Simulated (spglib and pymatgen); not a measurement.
Given:

```
Pr2CuO4
1.0
   -1.98422     1.98422     6.19837
    1.98422    -1.98422     6.19837
    1.98422     1.98422    -6.19837
Pr Cu O
2 1 4
Direct
  0.64872   0.64872   0.00000
  0.35128   0.35128   0.00000
  0.00000   0.00000   0.00000
  0.75000   0.25000   0.50000
  0.25000   0.75000   0.50000
  0.50000   0.00000   0.50000
  0.00000   0.50000   0.50000
```

Problem. Find the space group, the conventional cell and the occupied Wyckoff positions.

Solution. Tetragonal, point group 4/mmm, Pearson symbol tI14; the primitive cell holds 7 atoms. Sites, in one of the equivalent choices of origin:

Space group I4/mmm (No. 139); a = 3.968 Å, b = 3.968 Å, c = 12.397 Å, α = 90.00°, β = 90.00°, γ = 90.00°

```tsv
atom	site	symmetry	x	y	z
Pr	4e	4mm	0.0000	0.0000	0.3513
Cu	2a	4/mmm	0.0000	0.0000	0.0000
O	4d	-4m2	0.0000	0.5000	0.2500
O	4c	mmm.	0.0000	0.5000	0.0000
```

Coordinates from mp-4181 of the Materials Project (computed, not measured). (spglib and pymatgen; tolerance 0.01 Å.)
